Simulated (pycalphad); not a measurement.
Computed with pycalphad from the COST 507 light-alloy database (1999), at 1 atm. These are 1990s assessments: newer ones move some temperatures and phases. Amounts are mole fractions of atoms.

Q: Compare equilibrium and Scheil-Gulliver solidification of Al-19.8Zn (at.%).

A: Both start at the liquidus, 865 K. In full equilibrium the last liquid goes at 784 K (range 81 K), and at 780 K the alloy holds FCC_A1. With no diffusion in the solid (Scheil-Gulliver, steps of 2 K) the liquid lasts to an invariant point at 654 K (range 211 K), where the last 0.06 of it freezes; the solid then holds FCC_A1 0.96, HCP_ZN 0.04.

```tsv
last step ahead of the change, T (K)	liquid left there	liquid composition there (at.%)	solids forming below it
865	1.00	19.8 Zn	FCC_A1
654	0.06	88.3 Zn	FCC_A1 + HCP_ZN
```
Solids once formed stay as they are in this model, so peritectic reactions do not proceed; the changes are located to one step.

FCC_A1 is fcc; HCP_ZN is hcp (Zn).
